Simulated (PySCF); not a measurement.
Gas-phase reaction: 3 CH₃SiH + 3 C₄H₁₀ (isobutane) ⇌ 3 SiH₄ + 5 C₃H₆ (cyclic)

Energies from PySCF (xtb for GFN2), thermal terms from the rigid-rotor harmonic-oscillator model, ideal gas at 1 bar. † marks an energy on the PBE0/def2-TZVP geometry and frequencies; other levels use their own. 6-31G* has spherical d functions here. All species are closed-shell singlets. B3LYP is the form with VWN-RPA correlation. CH₃SiH: computed as isolated molecules; such fragments, hydroxides, amides, oligomers or adducts are transient or little studied in the gas. The harmonic model lacks anharmonicity and excited electronic states, which grow with temperature; levels with a mode under 35 cm⁻¹ are left out. Internal rotation in CH₃SiH, C₄H₁₀ (isobutane) is treated as a harmonic vibration of one conformer, which makes the entropy rough.

ΔH° and ΔS° at 298 K: B3LYP/6-31G* 138 kJ, 143 J/K; B3LYP/def2-TZVP† 97 kJ, 136 J/K; BLYP/def2-TZVP† 100 kJ, 136 J/K; GFN2-xTB -164 kJ, 142 J/K; HF/6-31G* 121 kJ, 151 J/K.

Problem. With the heat capacities included, give log10 K (1 bar) at 500, 600, 800, 1000, 2500 K from B3LYP/6-31G*, B3LYP/def2-TZVP†, BLYP/def2-TZVP†, GFN2-xTB, HF/6-31G*.

Solution. 
```csv
T (K),B3LYP/6-31G*,B3LYP/def2-TZVP†,BLYP/def2-TZVP†,GFN2-xTB,HF/6-31G*
500,-7.1,-3.3,-3.6,24.4,-5.0
600,-4.9,-1.7,-2.0,21.4,-3.1
800,-2.0,0.2,0.0,17.8,-0.7
1000,-0.4,1.3,1.1,15.6,0.7
2500,3.3,3.6,3.5,10.1,3.8
```
